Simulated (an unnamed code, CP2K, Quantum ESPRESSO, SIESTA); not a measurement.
## One structure in several programs: Nb₂CuS₄ (P1, 7 atoms in the cell)

Self-consistent single point.

```
CELL_PARAMETERS angstrom
      3.39288     0.00000     0.00000
     -1.69644     2.93832     0.00000
      0.00000     0.00000    12.79903
ATOMIC_POSITIONS crystal
  Nb 0.32368 0.64435 0.76137
  Nb 0.98600 0.01087 0.24714
  Cu 0.34191 0.67219 0.53450
  S  0.34004 0.66347 0.36477
  S  0.00034 0.01445 0.63279
  S  0.02010 0.01278 0.87248
  S  0.32125 0.64855 0.12095
```

Shared settings, as the unnamed code writes them: kpoints.mp_grid.grid = 5 5 2; scf.occupations.method = gaussian; scf.occupations.width = 0.05 eV. Potentials and cutoffs stand in the table.

```tsv
code	model	pressure (GPa)	largest force (eV/Å)	cutoff
Quantum ESPRESSO	PBEsol, PSlibrary PAW (PBE) pseudopotentials	-3.51	2.148	55 Ry
SIESTA	GGA PBEsol, numerical atomic orbitals DZP, PseudoDojo PBEsol standard norm-conserving potentials (rewritten from UPF to PSML)	-2.18	2.265	grid 300 Ry
unnamed code	PBEsol, PAW files made with PBE	-3.38	2.134	420 eV
CP2K	PBEsol, GPW, DZVP-MOLOPT-SR-GTH basis, GTH-PBE potentials (GTH_POTENTIALS)	-2.77	2.173	grid 600 Ry
```

Size of the force on each atom (eV/Å): Sizes of forces hide their directions.

```csv
code,Nb1,Nb2,Cu3,S4,S5,S6,S7
Quantum ESPRESSO,2.148,1.961,0.343,0.830,0.776,1.455,1.287
SIESTA,2.265,1.952,0.306,0.842,0.836,1.730,1.077
unnamed code,2.134,1.955,0.341,0.821,0.773,1.426,1.305
CP2K,2.173,2.022,0.376,0.816,0.803,1.563,1.246
```

On the unnamed code's run: spin polarisation is off; with an odd number of electrons in the cell that forces a metal, and a magnetic state may lie lower.

The spread over the programs that give each value: pressure within 1.33 GPa; largest force within 0.131 eV/Å.

SIESTA and CP2K use small atom-centred bases, whose incompleteness enters pressures, forces and empty levels differently from a plane-wave cutoff. The unnamed code's pressure is given at a fixed set of plane waves, as the other plane-wave codes print theirs; with its correction for the finite basis it is -3.34 GPa. In the pressure, SIESTA (by 1.26) lies more than 1 GPa from the median of the plane-wave programs. In the force vectors, SIESTA (by 0.338) and CP2K (by 0.136) lie more than 0.08 eV/Å from the median of the plane-wave programs.

The shared mesh is coarse (it stands for a supercell whose shortest vector is 17 Å), so the values are not converged in it.

The starting cell comes from a database of computed structures (which also holds hypothetical and non-ambient phases and stackings), without a prior relaxation at this level. Its atoms were displaced at random from the sites of space group no. 156.

Keys are those of the unnamed code.
